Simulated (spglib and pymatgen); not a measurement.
Space group P4/mmm (No. 123); a = 4.2463 Å, b = 4.2463 Å, c = 11.0432 Å, α = 90.00°, β = 90.00°, γ = 90.00°

```
atom  site  symmetry       x       y       z
----  ----  --------  ------  ------  ------
Er      2g       4mm  0.0000  0.0000  0.3041
Ga      4i      2mm.  0.0000  0.5000  0.1150
Ga      2e      mmm.  0.0000  0.5000  0.5000
Ga      2h       4mm  0.5000  0.5000  0.3009
Fe      1a     4/mmm  0.0000  0.0000  0.0000
```

All Fe atoms are moved by 0.15 Å along [100], the rest is kept.

### Question
Give the symmetry of the changed crystal and its independent sites.

### Answer
Orthorhombic, point group mm2 (order 4, from 16), Pearson symbol oP11. (No energy is implied.) Sites in one of the equivalent settings:

Space group Pmm2 (No. 25); a = c = 4.2463 Å, b = 11.0432 Å, α = β = γ = 90.00°

| atom | site | symmetry | x | y | z |
|---|---|---|---|---|---|
| Er | 2g | m.. | 0.0000 | 0.3041 | 0.0000 |
| Ga | 2g | m.. | 0.0000 | 0.1150 | 0.5000 |
| Ga | 2h | m.. | 0.5000 | 0.1150 | 0.0000 |
| Ga | 1b | mm2 | 0.0000 | 0.5000 | 0.5000 |
| Ga | 1d | mm2 | 0.5000 | 0.5000 | 0.0000 |
| Ga | 2h | m.. | 0.5000 | 0.3009 | 0.5000 |
| Fe | 1a | mm2 | 0.0000 | 0.0000 | 0.0353 |

Structure: Materials Project mp-1095585, relaxed with DFT. Analysis: spglib and pymatgen, 0.01 Å.
